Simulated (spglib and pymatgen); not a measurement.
Simulated powder pattern, Cu Kα1, λ = 1.54056 Å (kinematic, ideal powder, no thermal factors, no anomalous dispersion; the 14 strongest lines at most, above 1 %, up to 2θ = 90°):

```json
[
 {"2θ (°)": "24.39", "I/Imax (%)": "6.3"},
 {"2θ (°)": "31.29", "I/Imax (%)": "100"},
 {"2θ (°)": "33.78", "I/Imax (%)": "87"},
 {"2θ (°)": "42.10", "I/Imax (%)": "7.2"},
 {"2θ (°)": "46.71", "I/Imax (%)": "29"},
 {"2θ (°)": "49.98", "I/Imax (%)": "8.3"},
 {"2θ (°)": "58.88", "I/Imax (%)": "26"},
 {"2θ (°)": "60.42", "I/Imax (%)": "13"},
 {"2θ (°)": "61.69", "I/Imax (%)": "24"},
 {"2θ (°)": "71.05", "I/Imax (%)": "7.7"},
 {"2θ (°)": "79.67", "I/Imax (%)": "10"},
 {"2θ (°)": "81.91", "I/Imax (%)": "4.7"},
 {"2θ (°)": "82.14", "I/Imax (%)": "10"},
 {"2θ (°)": "89.40", "I/Imax (%)": "3.9"}
]
```

### Question
To which candidate does the pattern belong?
(A) ZnS, P3m1 (No. 156), a = b = 3.8085 Å, c = 31.1364 Å, α = β = 90.00°, γ = 120.00°
(B) KC8, Fddd, origin choice 1 (No. 70), a = 4.9558 Å, b = 8.5821 Å, c = 21.0638 Å, α = β = γ = 90.00°
(C) K2S, P6₃/mmc (No. 194), a = b = 5.3027 Å, c = 7.2939 Å, α = β = 90.00°, γ = 120.00°
(D) MoS2, P-6m2 (No. 187), a = b = 3.1841 Å, c = 17.3346 Å, α = β = 90.00°, γ = 120.00°

### Answer
C, K2S, P6₃/mmc (No. 194), a = b = 5.3027 Å, c = 7.2939 Å, α = β = 90.00°, γ = 120.00°

Other candidates: KC8, DFT-relaxed, Materials Project mp-28930; MoS2, DFT-relaxed, Materials Project mp-1023924; ZnS, DFT-relaxed, Materials Project mp-557308.

Structure: Materials Project mp-559278, relaxed with DFT. Analysis: spglib and pymatgen, 0.01 Å.
